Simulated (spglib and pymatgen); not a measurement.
K$_{2}$Ag$_{4}$Se$_{3}$: a form to analyse

This cell was written in a non-standard basis with a shifted origin.

```yaml
crystal:
  lattice:
    - [-7.49707, -0.59098, -5.46337]
    - [9.58397, -2.06581, -6.73632]
    - [-10.53578, -2.26617, 6.71062]
  atoms:
    - { symbol: Ag, position: [0.06312, 0.10380, 0.26812] }
    - { symbol: Ag, position: [0.27632, 0.64300, 0.66152] }
    - { symbol: Ag, position: [0.92432, 0.78560, 0.83752] }
    - { symbol: Ag, position: [0.08132, 0.84590, 0.25902] }
    - { symbol: Ag, position: [0.93232, 0.21810, 0.83352] }
    - { symbol: Ag, position: [0.13752, 0.32480, 0.23092] }
    - { symbol: Ag, position: [0.26832, 0.21050, 0.66552] }
    - { symbol: Ag, position: [0.11932, 0.58270, 0.24002] }
    - { symbol: K, position: [0.77212, 0.53950, 0.91362] }
    - { symbol: K, position: [0.47252, 0.87070, 0.06342] }
    - { symbol: K, position: [0.42852, 0.88910, 0.58542] }
    - { symbol: K, position: [0.72812, 0.55790, 0.43562] }
    - { symbol: Se, position: [0.77552, 0.26030, 0.41192] }
    - { symbol: Se, position: [0.39292, 0.60910, 0.10322] }
    - { symbol: Se, position: [0.80772, 0.81950, 0.39582] }
    - { symbol: Se, position: [0.03252, 0.97130, 0.78342] }
    - { symbol: Se, position: [0.42512, 0.16830, 0.08712] }
    - { symbol: Se, position: [0.16812, 0.45730, 0.71562] }
```

Task: Find the space group, the conventional cell and the occupied Wyckoff positions.

Result: Monoclinic, point group 2/m, Pearson symbol mS36; the primitive cell holds 18 atoms. Sites, in one of the equivalent choices of origin:

Space group C2/m (No. 12); a = 18.054 Å, b = 4.435 Å, c = 11.895 Å, α = γ = 90.00°, β = 108.36°

```csv
atom,site,symmetry,x,y,z
K,4i,m,0.1861,0.0000,0.3425
K,4i,m,0.3359,0.0000,0.1611
Ag,4i,m,0.4120,0.0000,0.4833
Ag,4i,m,0.0095,0.0000,0.8779
Ag,4i,m,0.0186,0.0000,0.6291
Ag,4i,m,0.0840,0.5000,0.0802
Se,4i,m,0.1463,0.0000,0.0411
Se,4i,m,0.1624,0.0000,0.6164
Se,4i,m,0.0339,0.5000,0.2769
```

Structure: Materials Project mp-573891, relaxed with DFT. Worked out with spglib and pymatgen to 0.01 Å.
